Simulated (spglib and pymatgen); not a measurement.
# Y$_{2}$Nb$_{3}$Ge$_{4}$ in Pnma

Space group Pnma (No. 62); a = 7.0026 Å, b = 13.5661 Å, c = 7.1923 Å, α = 90.00°, β = 90.00°, γ = 90.00°

| atom | site | symmetry | x | y | z |
|---|---|---|---|---|---|
| Y | 8d | 1 | 0.0027 | 0.0955 | 0.8259 |
| Nb | 4c | .m. | 0.1645 | 0.2500 | 0.4866 |
| Nb | 8d | 1 | 0.3403 | 0.1268 | 0.1721 |
| Ge | 4c | .m. | 0.1954 | 0.7500 | 0.3643 |
| Ge | 4c | .m. | 0.0401 | 0.2500 | 0.1212 |
| Ge | 8d | 1 | 0.1736 | 0.0415 | 0.4611 |

Task: Do the factor-group analysis of the Γ-point phonons.

Result: Point group mmm, 36 atoms in the primitive cell, 108 modes. Γ = 15Ag + 12B1g + 15B2g + 12B3g + 12Au + 15B1u + 12B2u + 15B3u. Acoustic: B1u + B2u + B3u. IR active: 14B1u + 11B2u + 14B3u. Raman active: 15Ag + 12B1g + 15B2g + 12B3g. Silent: 12Au. (Labels as in phonopy's character tables, standard setting.)

Task: State what symmetry allows for the dielectric, piezoelectric and elastic tensors.

Result: 
```
Property                                                                                Value
------------------------  -------------------------------------------------------------------
Point group                                                                               mmm
Centre of inversion                                                                       yes
Chiral (Sohncke) group                                                                     no
Spontaneous polarisation                                                            forbidden
Dielectric tensor                                       3 independent; non-zero ε11, ε22, ε33
Piezoelectric tensor                                                                 all zero
Elastic tensor            9 independent; non-zero C11, C12, C13, C22, C23, C33, C44, C55, C66
```

(Cartesian frame: a along x, b in the xy plane; Voigt indices.)

The structure is the DFT-relaxed one (GGA, GGA+U or r2SCAN) of Materials Project entry mp-1197535. Worked out with spglib and pymatgen to 0.01 Å.
